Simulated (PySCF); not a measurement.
Computed with PySCF with CAM-B3LYP-D3(BJ)/def2-TZVPD. Gas-phase values, no solvent. One relaxed conformer stands for a flexible species; it need not be the lowest. 

Reference species (SMILES): `[O-][SiH2]C` (charge -1, multiplicity 1).

```json
{
  "HOMO": "-2.71 eV"
}
```

Changed species: `CC(C)[SiH2][O-]` (C–C–Si–O torsion 62°) (X = isopropyl, proton removed; the reference has X = methyl, proton removed).

Q: What does the change do to the HOMO?

A: the HOMO drops by 0.13 eV, to -2.84 eV.
